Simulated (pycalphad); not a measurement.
CALPHAD calculation (pycalphad, COST 507 light-alloy database (1999)), 1 atm. No gas phase is included, though pure Mg and Zn would boil below 1450 K. These are 1990s assessments: newer ones move some temperatures and phases. Kinetics are ignored, which matters at the lower temperatures.

### Question
How does the equilibrium phase assembly of Mg-14.31Cu-14.9Zn (at.%) change on cooling from 1450 K to 370 K?

### Answer
```json
[
 {"T (K)": "828.0", "phases above": "LIQUID", "phases below": "LAVES_C15 + LIQUID"},
 {"T (K)": "720.7", "phases above": "LAVES_C15 + LIQUID", "phases below": "HCP_A3 + LAVES_C15 + LIQUID"},
 {"T (K)": "718.2", "phases above": "HCP_A3 + LAVES_C15 + LIQUID", "phases below": "HCP_A3 + LAVES_C15"},
 {"T (K)": "562.2", "phases above": "HCP_A3 + LAVES_C15", "phases below": "CUMG2 + HCP_A3 + LAVES_C15"}
]
```
Changes were sought between steps of 40 K, so a narrower field can be missed.

Database names, with the compositions (at.%) that they take in these runs: LAVES_C15: Zn 33-36 Mg 33 Cu 30-33; CUMG2: Mg 67 Cu 33. HCP_A3 is hcp.
